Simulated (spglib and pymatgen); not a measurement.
Space group P-1 (No. 2); a = 6.9738 Å, b = 6.9970 Å, c = 11.9208 Å, α = 76.65°, β = 76.59°, γ = 88.27°

| atom | site | symmetry | x | y | z |
|---|---|---|---|---|---|
| Na | 2i | 1 | 0.8197 | 0.3976 | 0.1320 |
| Fe | 2i | 1 | 0.3022 | 0.2973 | 0.4089 |
| Fe | 2i | 1 | 0.3293 | 0.6924 | 0.1886 |
| Mo | 2i | 1 | 0.7525 | 0.2453 | 0.5000 |
| Mo | 2i | 1 | 0.1950 | 0.2011 | 0.7433 |
| Mo | 2i | 1 | 0.3473 | 0.2501 | 0.1070 |
| O | 2i | 1 | 0.3566 | 0.3687 | 0.2324 |
| O | 2i | 1 | 0.3081 | 0.9947 | 0.1654 |
| O | 2i | 1 | 0.1510 | 0.3455 | 0.0429 |
| O | 2i | 1 | 0.2761 | 0.6008 | 0.3929 |
| O | 2i | 1 | 0.2608 | 0.2638 | 0.5803 |
| O | 2i | 1 | 0.3789 | 0.2961 | 0.8007 |
| O | 2i | 1 | 0.4232 | 0.7049 | 0.0022 |
| O | 2i | 1 | 0.0052 | 0.2610 | 0.4215 |
| O | 2i | 1 | 0.6025 | 0.3237 | 0.3947 |
| O | 2i | 1 | 0.8245 | 0.0550 | 0.2080 |
| O | 2i | 1 | 0.3188 | 0.0023 | 0.4226 |
| O | 2i | 1 | 0.0297 | 0.6783 | 0.2057 |

**Question.** Decompose the zone-centre vibrations into irreducible representations and say which are IR or Raman active.

**Answer.** Point group -1, 36 atoms in the primitive cell, 108 modes. Γ = 54Ag + 54Au. Acoustic: 3Au. IR active: 51Au. Raman active: 54Ag. Silent: none. (Labels as in phonopy's character tables, standard setting.)

**Question.** Which tensor components does the point group allow?

**Answer.** 
- Point group: -1
- Centre of inversion: yes
- Chiral (Sohncke) group: no
- Spontaneous polarisation: forbidden
- Dielectric tensor: 6 independent; non-zero ε11, ε22, ε33, ε23, ε13, ε12
- Piezoelectric tensor: all zero
- Elastic tensor: 21 independent; non-zero C11, C12, C13, C14, C15, C16, C22, C23, C24, C25, C26, C33, C34, C35, C36, C44, C45, C46, C55, C56, C66

(Cartesian frame: a along x, b in the xy plane; Voigt indices.)

Structure: Materials Project mp-556765, relaxed with DFT. (spglib and pymatgen; tolerance 0.01 Å.)
